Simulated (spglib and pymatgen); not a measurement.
# NaTlSe$_{2}$ in I4/mcm

Space group I4/mcm (No. 140); a = 7.8647 Å, b = 7.8647 Å, c = 7.0498 Å, α = 90.00°, β = 90.00°, γ = 90.00°

| atom | site | symmetry | x | y | z |
|---|---|---|---|---|---|
| Na | 4a | 422 | 0.0000 | 0.0000 | 0.2500 |
| Tl | 4b | -42m | 0.0000 | 0.5000 | 0.2500 |
| Se | 8h | m.2m | 0.1866 | 0.3134 | 0.0000 |

In the conventional cell, repeated periodically, the Na atom at (0.0000, 0.0000, 0.2500) of the first cell is removed; no atom relaxes.

Task: Which space group has the crystal after this change?

Result: Tetragonal, point group 422 (order 8, from 16), Pearson symbol tP15. Geometry alone; nothing is said of energy. Sites in one of the equivalent settings:

Space group P422 (No. 89); a = 7.865 Å, b = 7.865 Å, c = 7.050 Å, α = 90.00°, β = 90.00°, γ = 90.00°

| atom | site | symmetry | x | y | z |
|---|---|---|---|---|---|
| Na | 1b | 422 | 0.0000 | 0.0000 | 0.5000 |
| Tl | 2e | 222. | 0.0000 | 0.5000 | 0.0000 |
| Se | 8p | 1 | 0.3134 | 0.1866 | 0.2500 |
| Na | 1c | 422 | 0.5000 | 0.5000 | 0.0000 |
| Na | 1d | 422 | 0.5000 | 0.5000 | 0.5000 |
| Tl | 2f | 222. | 0.0000 | 0.5000 | 0.5000 |

Coordinates from mp-1209957 of the Materials Project (computed, not measured). Worked out with spglib and pymatgen to 0.01 Å.
